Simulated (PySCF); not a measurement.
A series of substituents X on one scaffold: HS-X. All species are isolated molecules in the gas phase. One relaxed conformer stands for each flexible species; it need not be the lowest. Strings in code marks are SMILES.

The LUMO from two functionals at the same geometries (B3LYP-D3(BJ)/def2-TZVP), both in PySCF: PBE-D3(BJ)/def2-TZVP and B3LYP-D3(BJ)/def2-TZVP. B3LYP has the VWN-RPA correlation part, as in Gaussian. 

```tsv
species	PBE-D3(BJ)/def2-TZVP (eV)
X = cyano (`N#CS`)	-2.03
X = methoxycarbonyl	-0.99
X = methylthio (`S(S)C` (C–S–S–H torsion 87°))	-1.66
X = ethynyl	-1.30
X = methylsulfinyl	-2.23
X = germyl	-0.99
X = acetoxy	-2.23
X = fluoromethyl (`C(S)F` (F–C–S–H torsion 76°))	-0.75
X = siloxy (`[SiH3]OS` (Si–O–S–H torsion 88°))	-2.19
X = thioformyl (`S=CS` (S–C–S–H torsion 180°))	-3.13
```

Problem. What does B3LYP-D3(BJ)/def2-TZVP give for each?

Solution. 
- X = cyano (`N#CS`): -1.28
- X = methoxycarbonyl: -0.17
- X = methylthio (`S(S)C` (C–S–S–H torsion 87°)): -0.90
- X = ethynyl: -0.57
- X = methylsulfinyl: -1.60
- X = germyl: -0.36
- X = acetoxy: -1.39
- X = fluoromethyl (`C(S)F` (F–C–S–H torsion 76°)): -0.11
- X = siloxy (`[SiH3]OS` (Si–O–S–H torsion 88°)): -1.36
- X = thioformyl (`S=CS` (S–C–S–H torsion 180°)): -2.46
Over these rows, drawn at random from the members with no instability flagged (it was tested for open shells, ions and some series alone), PBE minus B3LYP-D3(BJ): mean -0.73 eV, from -0.84 eV to -0.63 eV.
